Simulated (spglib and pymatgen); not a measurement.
Space group Immm (No. 71); a = 4.271 Å, b = 5.596 Å, c = 8.293 Å, α = 90.00°, β = 90.00°, γ = 90.00°

```
atom  site  symmetry       x       y       z
----  ----  --------  ------  ------  ------
Y       4j       mm2  0.0000  0.5000  0.2032
Ni      4h       m2m  0.0000  0.2118  0.5000
Sn      2a       mmm  0.0000  0.0000  0.0000
```

Q: Which reflections appear in the electron diffraction pattern down [112]?

A: one of each Friedel pair, out to 0.97 1/Å (kinematic intensities, thin crystal, no double diffraction; above 0.5 % of the strongest):

```csv
hkl,g (1/Å),d (Å),I (%)
1 -1 0,0.295,3.395,22
2 -2 0,0.589,1.698,59
1 3 -2,0.633,1.580,50
2 2 -2,0.637,1.571,43
0 4 -2,0.754,1.326,2.0
3 1 -2,0.764,1.309,97
3 -3 0,0.884,1.132,20
1 -5 2,0.955,1.047,100
4 0 -2,0.967,1.034,7.5
```

The structure is the DFT-relaxed one (GGA, GGA+U or r2SCAN) of Materials Project entry mp-1068331. Worked out with spglib and pymatgen to 0.01 Å.
